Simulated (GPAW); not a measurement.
# Near-edge structure at the N K edge of rock-salt (TiN)₁₋ₓ(TaN)ₓ at x = 0.125

Aim: the N K edge in rock-salt (TiN)₁₋ₓ(TaN)ₓ at x = 0.125, one member of a composition series.

Main program and level: GPAW 26.7.0; X-ray absorption from dipole matrix elements to empty bands, plane-wave PAW PBE, without spin-orbit coupling.

## 1. Set-up

The cell holds 16 atoms: 7 Ti, 8 N and 1 Ta. Cell: a = 6.014 Å, b = 6.014 Å, c = 6.014 Å, α = 60.0°, β = 60.0°, γ = 60.0°. 16-atom rock-salt cell, 1 of 8 Ti sites taken by Ta at random, lattice constants typed for the ends and interpolated (Vegard).

Structure file:

```cif
data_structure
_symmetry_space_group_name_H-M 'P 1'
_symmetry_Int_Tables_number 1
_cell_length_a 6.0139
_cell_length_b 6.0139
_cell_length_c 6.0139
_cell_angle_alpha 60.000
_cell_angle_beta 60.000
_cell_angle_gamma 60.000
_cell_volume 153.80
loop_
_atom_site_label
_atom_site_type_symbol
_atom_site_fract_x
_atom_site_fract_y
_atom_site_fract_z
_atom_site_occupancy
Ti1 Ti 0.99717 0.00119 0.99991 1
N2 N 0.74772 0.24936 0.24825 1
Ti3 Ti 0.00225 0.99793 0.50112 1
N4 N 0.74985 0.25128 0.74914 1
Ti5 Ti 0.00101 0.49966 0.99895 1
N6 N 0.74749 0.74921 0.25265 1
Ti7 Ti 0.00269 0.49939 0.50422 1
N8 N 0.75113 0.75170 0.75558 1
Ti9 Ti 0.50043 0.99901 0.99944 1
N10 N 0.24901 0.25142 0.24691 1
Ta11 Ta 0.50231 0.00132 0.50162 1
N12 N 0.24768 0.24982 0.75001 1
Ti13 Ti 0.50342 0.49994 0.99982 1
N14 N 0.24512 0.75171 0.24623 1
Ti15 Ti 0.50016 0.50131 0.50171 1
N16 N 0.24790 0.74991 0.74704 1
```

## 2. Relaxation

The cell was built by hand, so its atoms are relaxed first: near-edge features follow bond lengths closely.

Contents of relax.py:

```python
import numpy as np
from ase import Atoms
from ase.parallel import parprint, paropen
from gpaw import GPAW, PW, FermiDirac, Mixer, MixerDif, setup_paths
from ase.optimize import BFGS

atoms = Atoms('TiNTiNTiNTiNTiNTaNTiNTiN',
    cell=[[0, 4.2525, 4.2525],
     [4.2525, 0, 4.2525],
     [4.2525, 4.2525, 0]],
    scaled_positions=[[0.997174, 0.001191, 0.999909],
     [0.747724, 0.24936, 0.248254],
     [0.002246, 0.99793, 0.501118],
     [0.749854, 0.251275, 0.749139],
     [0.001009, 0.499664, 0.998951],
     [0.747486, 0.749207, 0.252652],
     [0.002694, 0.499387, 0.504223],
     [0.751134, 0.751705, 0.755583],
     [0.50043, 0.999011, 0.999436],
     [0.249014, 0.25142, 0.246914],
     [0.502312, 0.001317, 0.501616],
     [0.247675, 0.24982, 0.750013],
     [0.503424, 0.499938, 0.999818],
     [0.24512, 0.751712, 0.246233],
     [0.500155, 0.501305, 0.501711],
     [0.247903, 0.749914, 0.747042]],
    pbc=True)
atoms.calc = GPAW(legacy_gpaw=True, mode=PW(500, force_complex_dtype=True), xc='PBE', setups={},
    kpts={'size': (5, 5, 5), 'gamma': True}, occupations=FermiDirac(0.08),
    charge=0, mixer=Mixer(0.1, 5, 50), maxiter=150,
    convergence={'density': 0.0001, 'eigenstates': 1e-6}, txt='relax.txt')
steps = []
opt = BFGS(atoms, logfile='-')
opt.attach(lambda: steps.append([atoms.get_potential_energy(), float(np.linalg.norm(atoms.get_forces(), axis=1).max())]))
done = opt.run(fmax=0.05, steps=30)
out = dict(done=bool(done), steps=steps, frac=atoms.get_scaled_positions().tolist())
import json
with paropen('out.json', 'w') as f:
    json.dump(out, f)
```

On the command line:

```
> OMP_NUM_THREADS=1 mpirun -n 4 gpaw python relax.py
```

Numbers of over 12 decimals in the logs are rounded to 6 here.

The log of the run:

```text
Input parameters:
  convergence: {density: 0.0001,
                eigenstates: 1e-06}
  kpts: {gamma: True,
         size: (5, 5, 5)}
  maxiter: 150
  mixer: {backend: pulay,
          beta: 0.1,
          method: separate,
          nmaxold: 5,
          weight: 50}
  mode: {ecut: 500.0,
         force_complex_dtype: True,
         name: pw}
  occupations: {fixmagmom: False,
                name: fermi-dirac,
[...]
15 N    -0.00370    0.00268    0.00448
Step     Time          Energy          fmax
BFGS:    0 05:08:52     -144.934255        0.791742
BFGS:    1 05:10:12     -144.968780        0.531309
BFGS:    2 05:11:59     -145.005793        0.125254
BFGS:    3 05:12:45     -145.007112        0.127245
BFGS:    4 05:15:06     -143.924076        3.040463
BFGS:    5 05:17:27     -145.009104        0.071222
BFGS:    6 05:18:13     -145.009508        0.063089
BFGS:    7 05:19:08     -145.009800        0.041240
[key lines of the parts left out:]
Converged after 6 iterations.
Dipole moment: (-0.072170, 0.107198, 0.028777) |e|*Ang
Free energy:   -145.009800
Fermi level: 12.95939
```

Wall time 14 min (4 MPI ranks of Arm Neoverse V2, shared host); peak memory 0.47 GiB.

In 7 steps the energy fell by 75 meV (energies extrapolated to zero smearing) and the largest force to 0.041 eV/Å. Atom 14 (N; the text counts from 1, the script from 0) is among those that moved most, by 0.04 Å.

## 3. Ground state of the crystal

A plain self-consistent run shows whether there is a gap, which decides the set-up of the core-hole run.

Contents of scf.py:

```python
import numpy as np
from ase import Atoms
from ase.parallel import parprint, paropen
from gpaw import GPAW, PW, FermiDirac, Mixer, MixerDif, setup_paths
from gpaw.test import gen
setup_paths.insert(0, '.')
gen('N', name='nch1s', xcname='PBE', corehole=(1, 0, 0), write_xml=True)
from gpaw.mpi import world
world.barrier()

atoms = Atoms('TiNTiNTiNTiNTiNTaNTiNTiN',
    cell=[[0, 4.2525, 4.2525],
     [4.2525, 0, 4.2525],
     [4.2525, 4.2525, 0]],
    scaled_positions=[[0.9990845, 0.0002498, 0.9998932],
     [0.7517673, 0.2522238, 0.2480124],
     [0.9999511, 0.0000278, 0.5001232],
     [0.7496531, 0.2502629, 0.750004],
     [0.9998629, 0.5000123, 0.0001851],
     [0.751759, 0.7480725, 0.2481824],
     [0.0001524, 0.5002857, 0.5006664],
     [0.7520755, 0.7481731, 0.7524172],
     [0.4994757, 0.0001347, 0.9999777],
     [0.2477441, 0.2525237, 0.2481902],
     [0.4998554, 0.0002495, 0.5004663],
     [0.2475453, 0.2521814, 0.7524774],
     [0.4999403, 0.5004932, 0.9999482],
     [0.249721, 0.7503296, 0.2500038],
     [0.4999982, 0.5003157, 0.5003657],
     [0.247505, 0.7480711, 0.7522609]],
    pbc=True)
atoms.calc = calc = GPAW(legacy_gpaw=True, mode=PW(500, force_complex_dtype=True), xc='PBE', setups={1: 'nch1s'},
    kpts={'size': (4, 4, 4), 'gamma': True}, occupations=FermiDirac(0.05),
    charge=0, mixer=Mixer(0.1, 5, 50), maxiter=150,
    convergence={'density': 0.0001, 'eigenstates': 1e-6}, txt='scf.txt')
energy = atoms.get_potential_energy() + calc.get_reference_energy()
ef = calc.get_fermi_level()
out = dict(energy=energy, fermi=ef, forces=atoms.get_forces().tolist())
parprint(f'all-electron energy {energy:.4f} eV, Fermi level {ef:.4f} eV')
ev = np.array([[calc.get_eigenvalues(k, s) for k in range(len(calc.get_ibz_k_points()))] for s in range(calc.get_number_of_spins())])
out['homo'], out['lumo'], out['counts'] = ev[ev < ef].max(), ev[ev > ef].min(), sorted(set((ev < ef).sum((0, 2)).tolist()))
out['filled'] = (ev[:, 0] < ef).sum(1).tolist()
import json
with paropen('out.json', 'w') as f:
    json.dump(out, f)
```

On the command line:

```
> OMP_NUM_THREADS=1 mpirun -n 4 gpaw python scf.py
```

The log of the run:

```text
Input parameters:
  convergence: {density: 0.0001,
                eigenstates: 1e-06}
  kpts: {gamma: True,
         size: (4, 4, 4)}
  maxiter: 150
  mixer: {backend: pulay,
          beta: 0.1,
          method: separate,
          nmaxold: 5,
          weight: 50}
  mode: {ecut: 500.0,
         force_complex_dtype: True,
         name: pw}
  occupations: {fixmagmom: False,
                name: fermi-dirac,
                width: 0.05}
  setups: {1: nch1s}
  xc: PBE

Initialize ...

[... PAW data sets ...]

Reference energy: -598594.313500  # eV

Spin-paired calculation

[... convergence settings ...]
Symmetries present (total): 1
  [... symmetry matrices ...]

64 k-points: 4 x 4 x 4 Monkhorst-Pack grid + [1/8,1/8,1/8]
36 k-points in the irreducible part of the Brillouin zone
       k-points in crystal coordinates                weights
   0:     0.00000000    0.00000000    0.00000000          1/64
   1:     0.00000000    0.00000000    0.25000000          2/64
   2:     0.00000000    0.00000000    0.50000000          1/64
   3:     0.00000000    0.25000000   -0.25000000          2/64
   4:     0.00000000    0.25000000    0.00000000          2/64
   5:     0.00000000    0.25000000    0.25000000          2/64
   6:     0.00000000    0.25000000    0.50000000          2/64
   7:     0.00000000    0.50000000    0.00000000          1/64
   8:     0.00000000    0.50000000    0.25000000          2/64
   9:     0.00000000    0.50000000    0.50000000          1/64
          ...
  35:     0.50000000    0.50000000    0.50000000          1/64

Wave functions: Plane wave expansion
  Cutoff energy: 500.000 eV
  Number of coefficients (min, max): 3839, 3928
  Pulay-stress correction: 0.000000 eV/Ang^3 (de/decut=0.000000)
  Using FFTW library
  Wavefunction extrapolation:
    Improved wavefunction reuse through dual PAW basis

Occupation numbers: Fermi-Dirac:
  width: 0.0500  # eV

Eigensolver
   Davidson(niter=2)

Densities:
  Coarse grid: 32*32*32 grid
  Fine grid: 64*64*64 grid
  Total Charge: 0.000000

Density mixing:
  Method: separate
  Backend: pulay
  Linear mixing parameter: 0.1
  old densities: 5
  Width of damping distribution: 1.1
  Damping of long wavelength oscillations: 50

[... Hamiltonian set-up ...]
Number of atoms: 16
Number of atomic orbitals: 136
Number of bands in calculation: 87
Number of valence electrons: 137
Bands to converge: occupied

... initialized

Initializing position-dependent things.

Density initialized from atomic densities
Creating initial wave functions:
  87 bands from LCAO basis set

                    N
        Ti   N  Ti
         Ti    N    Ti

        N    Ti    N
            N  Ti
        Ta   N
       N    Ti

Atomic positions and initial magnetic moments

Positions:
   0 Ti     4.253108    8.500653    4.249669    ( 0.0000,  0.0000,  0.0000)
   1 N      2.127254    4.251563    4.269472    ( 0.0000,  0.0000,  0.0000)
   2 Ti     2.126892    6.379066    4.252410    ( 0.0000,  0.0000,  0.0000)
   3 N      4.253635    6.377292    4.252143    ( 0.0000,  0.0000,  0.0000)
   4 Ti     2.127089    4.252704    6.378219    ( 0.0000,  0.0000,  0.0000)
   5 N      4.236574    4.252251    6.378033    ( 0.0000,  0.0000,  0.0000)
   6 Ti     4.256549    2.129732    2.128113    ( 0.0000,  0.0000,  0.0000)
[...]
13 N      4.253918    2.125080    4.252715    ( 0.0000,  0.0000,  0.0000)
  14 Ti     4.255398    4.254047    4.253835    ( 0.0000,  0.0000,  0.0000)
  15 N      6.380162    4.251504    4.233687    ( 0.0000,  0.0000,  0.0000)

Unit cell:
           periodic     x           y           z      points  spacing
  1. axis:    yes    0.000000    4.252500    4.252500    32     0.1534
  2. axis:    yes    4.252500    0.000000    4.252500    32     0.1534
  3. axis:    yes    4.252500    4.252500    0.000000    32     0.1534

  Lengths:   6.013943   6.013943   6.013943
  Angles:   60.000000  60.000000  60.000000

Effective grid spacing dv^(1/3) = 0.1674

iter:   1  -159.947822
iter:   2  -150.826549   -0.44  -0.98
iter:   3  -144.070798   +0.32  -1.11
iter:   4  -144.691818   -0.46  -1.58
iter:   5  -147.371426   -0.56  -1.59
iter:   6  -144.948717   -0.42  -1.37
iter:   7  -145.153543   -1.00  -2.29
iter:   8  -145.195662   -1.54  -2.09
iter:   9  -145.352725   -1.78  -2.02
iter:  10  -145.208098   -2.76  -1.92
iter:  11  -144.828536   -1.17  -1.96
iter:  12  -144.897841   -1.48  -2.82
iter:  13  -144.869312   -2.76  -2.50
iter:  14  -144.878043c  -2.49  -3.02
iter:  15  -144.872889c  -2.56  -2.82
iter:  16  -144.868484c  -4.24  -2.91
iter:  17  -144.867903c  -3.64  -3.25
iter:  18  -144.867864c  -4.70  -3.82
iter:  19  -144.867879c  -5.17  -3.96
iter:  20  -144.867940c  -4.52  -3.88
iter:  21  -144.867894c  -5.76  -3.91
iter:  22  -144.867861c  -5.36  -4.12c
iter:  23  -144.867864c  -6.64c -4.35c

Converged after 23 iterations.

Dipole moment: (-0.073034, 0.106372, 0.028532) |e|*Ang

Energy contributions relative to reference atoms: (reference = -598594.313500)

Kinetic:       +133.413093
Potential:     -135.413906
External:        +0.000000
XC:            -142.083238
Entropy (-ST):   -0.071407
Local:           -0.748109
SIC:             +0.000000
--------------------------
Free energy:   -144.903567
Extrapolated:  -144.867864

Showing only first 2 kpts
 Kpt  Band  Eigenvalues  Occupancy
  0    66     10.56297    2.00000
  0    67     12.14119    2.00000
  0    68     12.14124    2.00000
  0    69     12.14136    2.00000

  1    66     10.81992    2.00000
  1    67     12.52075    1.99729
  1    68     12.52080    1.99729
  1    69     12.72070    1.86229

Fermi level: 12.85093

No gap
No difference between direct/indirect transitions

Forces in eV/Ang:
  0 Ti   -0.00112    0.02452    0.01838
  1 N     0.01109    0.01199    0.06541
  2 Ti    0.00878   -0.00738   -0.00924
  3 N     0.00758    0.01186    0.00575
  4 Ti   -0.00265   -0.01622    0.00043
  5 N    -0.04741    0.00507    0.00376
  6 Ti   -0.00362   -0.02155   -0.01117
[...]
13 N     0.00338    0.00850   -0.00280
 14 Ti   -0.00634   -0.00357   -0.00894
 15 N     0.00386    0.01165   -0.03714
Scalar-relativistic atomic PBE calculation for N (Nitrogen, Z=7)
Core hole in 1s state (1s occupation: 2.0)
300 radial gridpoints.
|------------------------------------------------|
|------------------------------------------------|
[... the atom generator's iteration count ...]

Energy contributions:
-------------------------
Kinetic:      +54.339986
XC:            -6.566540
Potential:   -102.225710
-------------------------
Total:        -54.452265

state      eigenvalue         ekin         rmax
-----------------------------------------------
1s^2.0 :   -14.137683    22.057244        0.148
2s^2.0 :    -0.682897     2.376541        1.013
2p^3.0 :    -0.260504     1.824138        0.974
-----------------------------------------------
(units: Bohr and Hartree)

Generating PAW setup
Kinetic energy of the core from tauc = 44.141722
Cutoffs:
rc(s)=1.140
rc(p)=1.000
rc(d)=1.090
rc(vbar)=1.120
rc(comp)=1.090
rc(nct)=1.140

Kinetic energy of the core states: 44.114489
Charge: 0.0
Core electrons: 2.0
Valence electrons: 5.0
Pseudo-core charge: 0.012446
Shape function alpha=8.417
Pseudo-electron charge 5.019651
state    eigenvalue         norm
--------------------------------
2s(2) :    -0.682897     1.073459
*s    :     0.317103
2p(3) :    -0.260504     0.953429
*p    :     0.739496
*d    :     0.000000
--------------------------------

Diagonalizing with gridspacing h=0.050

state   all-electron     PAW
-------------------------------
2s:      -0.682897    -0.683965
2p:      -0.260504    -0.262602
*d:                    0.047814
*f:                    0.075943
-------------------------------
all-electron energy -598739.1814 eV, Fermi level 12.8509 eV
```

Elapsed: 2.3 min, on 4 MPI ranks; peak memory 0.4 GiB; 9 min of CPU time.

The mesh shows no gap, so the system is treated as a metal and the core electron is put at the Fermi level (neutral cell).

## 4. Reference energy of the cell

The photon energy needs a difference of total energies, so the cell and mesh of the coming hole run are first run without a hole.

Edit scf.py of step 3 so:

```diff
@@ -32,3 +32,3 @@
 atoms.calc = calc = GPAW(legacy_gpaw=True, mode=PW(500, force_complex_dtype=True), xc='PBE', setups={1: 'nch1s'},
-    kpts={'size': (4, 4, 4), 'gamma': True}, occupations=FermiDirac(0.05),
+    kpts={'size': (5, 5, 5), 'gamma': True}, occupations=FermiDirac(0.1),
     charge=0, mixer=Mixer(0.1, 5, 50), maxiter=150,
```

The log of the run:

```text
Input parameters:
  convergence: {density: 0.0001,
                eigenstates: 1e-06}
  kpts: {gamma: True,
         size: (5, 5, 5)}
  maxiter: 150
  mixer: {backend: pulay,
          beta: 0.1,
          method: separate,
          nmaxold: 5,
          weight: 50}
  mode: {ecut: 500.0,
         force_complex_dtype: True,
         name: pw}
  occupations: {fixmagmom: False,
                name: fermi-dirac,
[...]
2s(2) :    -0.682897     1.073459
*s    :     0.317103
2p(3) :    -0.260504     0.953429
*p    :     0.739496
*d    :     0.000000
--------------------------------

Diagonalizing with gridspacing h=0.050

state   all-electron     PAW
-------------------------------
2s:      -0.682897    -0.683965
2p:      -0.260504    -0.262602
*d:                    0.047814
*f:                    0.075943
-------------------------------
all-electron energy -598739.2394 eV, Fermi level 12.9519 eV
[key lines of the parts left out:]
Converged after 22 iterations.
Dipole moment: (-0.072128, 0.107142, 0.028779) |e|*Ang
Free energy:   -145.059064
Fermi level: 12.95194
```

Run time: 3.8 min. Hardware: 4 MPI ranks; peak memory 0.47 GiB; 15 min of CPU time.

Reference energy: -598739.239 eV with the cores included.

(Part 1 of 3 ends here.)

[Banner, clock and machine lines of the logs are left out without a mark of their own.]

[Logs are printed without paths, hosts, clocks, repeated set-up lines and the standing remarks that a program may print on its own settings, such as how far it seeks lower states.]

[Hosts, paths, dates, database ids (printed as entryN), source tags and the programs' standing remarks are cut or masked in the printed files.]

[Lists of maxima count a maximum above −3 eV only where it reaches 4 % of the highest in the window and stands out from its surroundings by 2 % of it (1.5 % where it reaches 55 %); shoulders and weaker maxima are passed over, and of the rest the first, up to two pre-edge ones and the few strongest are named.]
